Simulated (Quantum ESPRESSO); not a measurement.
# Energy and gap at +3 % biaxial strain: Al2Se2, 1 layer

How the rows were computed: Quantum ESPRESSO 7.5 driven by ASE, PBE, GBRV ultrasoft, ESM (bc1); atomic heights clamped; cell area 12.348 Å² at zero strain.

```
strain (%)  energy (meV a cell)  gap on the mesh (eV)
        −3                90.76                 2.071
      −1.5                21.85                 2.057
         0                 0.00                 2.028
      +1.5                19.89                 1.994
```

To predict: What are energy and gap at +3 %, and how stiff is the sheet?

**Fit.** About zero, E'' = (21.85 + 19.89 − 2 × 0.00)/1.5² = 18.55 meV per %² and E' = (19.89 − 21.85)/3 = −0.65 meV per %. With E = A K ε², where K = (C11 + C22)/2 + C12 (C11 + C12 for a hexagonal sheet), K = 18.55 × 10/(2 × 12.348) × 16.02 = 120 N/m. The parabola gives E(+3 %) = 0.00 + 3 × (−0.65) + 4.5 × 18.55 = 81.5 meV. Continuing the last slope, the gap is 2 × 1.994 − 2.028 = 1.960 eV.

What the calculation gave: E = 76.8 meV and the gap 1.962 eV. The parabola misses by +4.7 meV, too high, since bonds soften under tension. The gap's line misses by −0.002 eV.

**Limits.** Clamped heights stiffen sheets with several planes. Semilocal gap, no spin-orbit coupling.

Measured cost: 3.8 min on 2 MPI ranks of Intel Xeon Platinum 8559C (Emerald Rapids), shared host (Quantum ESPRESSO, whole script of 5 runs, PBE, AlSe, k-mesh 12×12×1, cutoff 40 Ry).

[Logs are printed without paths, hosts, clocks, repeated set-up lines and the standing remarks that a program may print on its own settings, such as how far it seeks lower states.]
